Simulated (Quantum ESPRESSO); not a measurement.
A self-consistent single point of HfB2 (P1, 3 atoms in the cell) with Quantum ESPRESSO.

Level of theory: PBE, GBRV 1.5 ultrasoft (PBE) pseudopotentials (plane waves; Quantum ESPRESSO).

The change in words: atoms moved at random. Reference geometry:
```
CELL_PARAMETERS angstrom
      1.59528    -2.76310     0.00000
      1.59528     2.76310     0.00000
      0.00000     0.00000     3.53603
ATOMIC_POSITIONS crystal
  Hf 0.00000 0.00000 0.00000
  B  0.33333 0.66667 0.50000
  B  0.66667 0.33333 0.50000
```

Reference input (self-consistent single point, DFT, PBE, plane waves, GBRV 1.5 ultrasoft (PBE) pseudopotentials): ecutwfc = 40 Ry; ecutrho = 320 Ry; occupations = smearing; smearing = gaussian; degauss = 0.0073499 Ry; potentials = {Hf: hf_pbe_v1.uspp.F.UPF, B: b_pbe_v1.4.uspp.F.UPF}; K_POINTS = automatic 10 10 8 0 0 0; conv_thr = 1e-10 Ry; mixing_beta = 0.3. This run's input differs from it in these lines:

```diff
@@ -26,9 +26,9 @@
 CELL_PARAMETERS angstrom
-   1.59527705    -2.76310091     0.00000000
-   1.59527705     2.76310091     0.00000000
+   1.59527700    -2.76310100     0.00000000
+   1.59527700     2.76310100     0.00000000
    0.00000000     0.00000000     3.53602800
 ATOMIC_POSITIONS crystal
-Hf    0.00000000    0.00000000    0.00000000
-B     0.33333333    0.66666667    0.50000000
-B     0.66666667    0.33333333    0.50000000
+Hf    0.00731800    0.01786900    0.00369000
+B     0.31750600    0.64892400    0.50148900
+B     0.67517600    0.33320600    0.49482100
 K_POINTS automatic
```

The program printed (abridged):

```
     Self-consistent Calculation

     iteration #  1     ecut=    40.00 Ry     beta= 0.30

     negative rho (up, down):  1.151E-01 0.000E+00

     total energy              =    -171.91360917 Ry
     estimated scf accuracy    <       2.22202296 Ry

     iteration #  2     ecut=    40.00 Ry     beta= 0.30

     negative rho (up, down):  1.121E-01 0.000E+00

     total energy              =    -171.88078215 Ry
     estimated scf accuracy    <       0.38759970 Ry

     iteration #  3     ecut=    40.00 Ry     beta= 0.30

     negative rho (up, down):  1.126E-01 0.000E+00

     total energy              =    -171.95761360 Ry
     estimated scf accuracy    <       0.04835827 Ry

   [... 10 blocks of this kind left out ...]

     iteration # 14     ecut=    40.00 Ry     beta= 0.30

     negative rho (up, down):  1.130E-01 0.000E+00

     total energy              =    -171.96552521 Ry
     estimated scf accuracy    <          2.1E-10 Ry

     iteration # 15     ecut=    40.00 Ry     beta= 0.30

     negative rho (up, down):  1.130E-01 0.000E+00
     End of self-consistent calculation

     Number of k-points >= 100: set verbosity='high' to print the bands.

     the Fermi energy is    15.7679 ev

!    total energy              =    -171.96552521 Ry
     estimated scf accuracy    <          5.1E-11 Ry
     smearing contrib. (-TS)   =      -0.00010706 Ry
     internal energy E=F+TS    =    -171.96541815 Ry

     convergence has been achieved in  15 iterations

     negative rho (up, down):  1.130E-01 0.000E+00

     Forces acting on atoms (cartesian axes, Ry/au):

     atom    1 type  1   force =    -0.02891647   -0.02201740   -0.00995119
     atom    2 type  2   force =     0.04567263    0.00079373    0.00025842
     atom    3 type  2   force =    -0.01675615    0.02122367    0.00969277

     Total force =     0.065816     Total SCF correction =     0.000001

     negative rho (up, down):  1.130E-01 0.000E+00
          total   stress  (Ry/bohr**3)                   (kbar)     P=      -92.41
  -0.00067500   0.00004260   0.00001293          -99.30        6.27        1.90
   0.00004260  -0.00068259   0.00001414            6.27     -100.41        2.08
   0.00001293   0.00001414  -0.00052697            1.90        2.08      -77.52

   JOB DONE.
```

The run converged in 15 iterations. Against the reference run the free energy goes up by 22.3 meV/atom, the pressure goes from -10.04 to -9.24 GPa and the largest force goes from 0.000 to 1.174 eV/Å.

The starting cell has typed, rounded lattice constants, without a prior relaxation at this level. Its lattice was rescaled by a random factor within 2.5 % of one. For this run, on top of that: atoms moved at random. With a pressure of about -9 GPa the cell is away from its equilibrium volume at this level. Forces in this geometry exceed 1 eV/Å.

Cost on one core of a shared machine: roughly 70 s.
